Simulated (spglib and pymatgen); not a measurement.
Total pair distribution g(r) of the ideal crystal, all pairs weighted alike, broadened by a Gaussian of σ = 0.08 Å:

| r (Å) | g(r) |
|---|---|
| 1.2 | 0.00 |
| 1.3 | 0.08 |
| 1.4 | 0.91 |
| 1.5 | 2.56 |
| 1.6 | 1.74 |
| 1.7 | 0.51 |
| 1.8 | 0.99 |
| 1.9 | 1.17 |
| 2.0 | 0.37 |
| 2.1 | 0.03 |
| 2.2 | 0.00 |
| 2.3 | 0.12 |
| 2.4 | 0.91 |
| 2.5 | 2.14 |
| 2.6 | 2.66 |
| 2.7 | 1.76 |
| 2.8 | 0.58 |
| 2.9 | 0.22 |
| 3.0 | 0.34 |
| 3.1 | 0.78 |
| 3.2 | 1.52 |
| 3.3 | 1.56 |
| 3.4 | 0.89 |
| 3.5 | 0.44 |
| 3.6 | 0.74 |
| 3.7 | 0.97 |
| 3.8 | 0.92 |
| 3.9 | 0.88 |
| 4.0 | 1.08 |
| 4.1 | 1.18 |
| 4.2 | 1.06 |
| 4.3 | 0.99 |
| 4.4 | 0.97 |
| 4.5 | 0.80 |
| 4.6 | 1.02 |
| 4.7 | 1.46 |
| 4.8 | 1.34 |
| 4.9 | 1.15 |
| 5.0 | 1.22 |
| 5.1 | 1.18 |
| 5.2 | 1.16 |
| 5.3 | 1.23 |
| 5.4 | 0.88 |
| 5.5 | 0.67 |
| 5.6 | 0.63 |
| 5.7 | 0.59 |
| 5.8 | 0.74 |
| 5.9 | 0.91 |
| 6.0 | 1.07 |

Pick the candidate that matches the pair distribution.
(A) SrTl2(PO3)4, I-4 (No. 82), a = b = 7.5635 Å, c = 10.2142 Å, α = β = γ = 90.00°
(B) SrGe(PO4)2, C2/c (No. 15), a = 16.2259 Å, b = 5.0636 Å, c = 7.8899 Å, α = γ = 90.00°, β = 115.46°
(C) SrCo2(PO4)2, P-1 (No. 2), a = 5.0749 Å, b = 8.7405 Å, c = 9.4255 Å, α = 113.89°, β = 102.83°, γ = 92.95°
(D) Sr2CuGe2O7, P-42₁m (No. 113), a = b = 8.3851 Å, c = 5.2806 Å, α = β = γ = 90.00°

B, SrGe(PO4)2, C2/c (No. 15), a = 16.2259 Å, b = 5.0636 Å, c = 7.8899 Å, α = γ = 90.00°, β = 115.46°

Other candidates: Sr2CuGe2O7, DFT-relaxed, Materials Project mp-17265; SrCo2(PO4)2, DFT-relaxed, Materials Project mp-18659; SrTl2(PO3)4, DFT-relaxed, Materials Project mp-1208595.

Structure: Materials Project mp-1020628, relaxed with DFT. Worked out with spglib and pymatgen to 0.01 Å.
